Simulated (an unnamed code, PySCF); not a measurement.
Here is a job for the unnamed code.
Input for the unnamed code:
```yaml
crystal:
  periodic: [false, false, false]
  atoms:
    - {symbol: C, position_ang: [2.62892039, 0.23995088, -0.51478422]}
    - {symbol: C, position_ang: [1.16401912, 0.57806850, -0.70732806]}
    - {symbol: Se, position_ang: [0.02879009, -0.45852966, 0.54022977]}
    - {symbol: C, position_ang: [-1.64661099, 0.55551763, 0.29044847]}
    - {symbol: C, position_ang: [-2.27190143, 0.36080923, -1.07626607]}
    - {symbol: H, position_ang: [2.94412614, 0.47055598, 0.50108124]}
    - {symbol: H, position_ang: [2.80360625, -0.81927688, -0.69543420]}
    - {symbol: H, position_ang: [3.23817379, 0.81636807, -1.20901691]}
    - {symbol: H, position_ang: [0.96930729, 1.63217152, -0.50031535]}
    - {symbol: H, position_ang: [0.83921483, 0.34076194, -1.72181483]}
    - {symbol: H, position_ang: [-1.40987483, 1.60456133, 0.47919061]}
    - {symbol: H, position_ang: [-2.30937647, 0.19595360, 1.07908233]}
    - {symbol: H, position_ang: [-2.46853572, -0.69337127, -1.25921341]}
    - {symbol: H, position_ang: [-1.61788681, 0.73245917, -1.86215767]}
    - {symbol: H, position_ang: [-3.21417997, 0.90374736, -1.13163449]}
basis:
  gaussian:
    orbitals: STO-3G
hamiltonian:
  xc: cam_b3lyp
accuracy: high
```

### Question
Write the same job for PySCF.

### Answer
This is not unique; one that fits is 
```python
from pyscf import gto, scf, dft

mol = gto.Mole()
mol.atom = '''
    C     2.62892039    0.23995088   -0.51478422
    C     1.16401912    0.57806850   -0.70732806
    Se    0.02879009   -0.45852966    0.54022977
    C    -1.64661099    0.55551763    0.29044847
    C    -2.27190143    0.36080923   -1.07626607
    H     2.94412614    0.47055598    0.50108124
    H     2.80360625   -0.81927688   -0.69543420
    H     3.23817379    0.81636807   -1.20901691
    H     0.96930729    1.63217152   -0.50031535
    H     0.83921483    0.34076194   -1.72181483
    H    -1.40987483    1.60456133    0.47919061
    H    -2.30937647    0.19595360    1.07908233
    H    -2.46853572   -0.69337127   -1.25921341
    H    -1.61788681    0.73245917   -1.86215767
    H    -3.21417997    0.90374736   -1.13163449
'''
mol.basis = 'sto-3g'
mol.verbose = 4
mol.build()

mf = dft.RKS(mol)
mf.xc = 'camb3lyp'
mf.grids.atom_grid = (99, 590)
mf.grids.prune = None
mf.kernel()
```

Both were run: the unnamed code gave -2531.405690 Eh and PySCF -2531.405690 Eh, 0.000 mEh apart.
